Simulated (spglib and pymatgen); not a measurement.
## LiNdTi2O6 in Pm

Space group Pm (No. 6); a = 5.445 Å, b = 7.716 Å, c = 5.515 Å, α = γ = 90.00°, β = 90.87°

```
atom  site  symmetry       x       y       z
----  ----  --------  ------  ------  ------
Li      1b         m  0.8516  0.5000  0.8322
Li      1b         m  0.2967  0.5000  0.1292
Nd      1a         m  0.2670  0.0000  0.2128
Nd      1a         m  0.7531  0.0000  0.7276
Ti      2c         1  0.2670  0.2617  0.7307
Ti      2c         1  0.7713  0.2687  0.2454
O       2c         1  0.9680  0.2746  0.5437
O       2c         1  0.4819  0.1956  0.4854
O       2c         1  0.0333  0.2964  0.0384
O       2c         1  0.5228  0.2013  0.9857
O       1a         m  0.1791  0.0000  0.7770
O       1b         m  0.3337  0.5000  0.7551
O       1a         m  0.8323  0.0000  0.2494
O       1b         m  0.6561  0.5000  0.2280
```

Q: How many optical modes are there at Γ, of which symmetry, and which show in IR and Raman spectra?

A: Point group m, 20 atoms in the primitive cell, 60 modes. Γ = 34A' + 26A''. Acoustic: 2A' + A''. IR active: 32A' + 25A''. Raman active: 32A' + 25A''. Silent: none. (Labels as in phonopy's character tables, standard setting.)

The structure is the DFT-relaxed one (GGA, GGA+U or r2SCAN) of Materials Project entry mp-1105323. Analysis: spglib and pymatgen, 0.01 Å.
